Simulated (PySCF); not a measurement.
Gas-phase reaction: 2 BaF + F2 → 2 BaF2

Method: PySCF energies plus ideal-gas RRHO corrections (1 bar). The comparison is the NASA 1993 polynomial table, which mixes measured and estimated data. S°(298 K) at PBE0/def2-TZVP differs from the NASA 1993 table for BaF2 (-6 J/mol/K); whether the harmonic model or the table's entry is off was not settled. † marks an energy on the PBE0/def2-TZVP geometry and frequencies; other levels use their own. MP2 freezes the core. Open shells (unrestricted): BaF (multiplicity 2); the rest are closed-shell singlets. B3LYP is the form with VWN-RPA correlation. Ba: scalar-relativistic def2 core potential, no spin-orbit coupling. MP2 isn't extrapolated to the basis-set limit; its ΔH°(298 K) is -928.3 kJ in def2-SVP and -992.2 kJ in def2-TZVPP. The harmonic model lacks anharmonicity and excited electronic states, which grow with temperature; levels with a mode under 35 cm⁻¹ are left out. Soft modes under 120 cm⁻¹ make the harmonic entropy rough for BaF2. The table's entry may be an old estimate for BaF, BaF2 (not checked at source).

```csv
level,"ΔH°(298 K), kJ",minus table,"ΔG°(1000 K), kJ"
table,-963.2,-,-873.5
B3LYP/def2-TZVP†,-968.0,-4.8,-867.0
BLYP/def2-TZVP†,-945.5,17.7,-844.5
MP2/def2-TZVPP†,-992.2,-29.0,-891.2
PBE0/def2-QZVP†,-979.5,-16.3,-878.5
PBE0/def2-SVP†,-931.8,31.4,-830.8
PBE0/def2-TZVP,-967.2,-4.0,-866.2
r2SCAN/def2-TZVP†,-987.2,-24.0,-886.2
LDA/def2-TZVP†,-969.2,-6.0,-868.3
ωB97M-V/def2-TZVP†,-995.2,-32.0,-894.2
ωB97X-V/def2-TZVP†,-1004.1,-40.9,-903.2
```
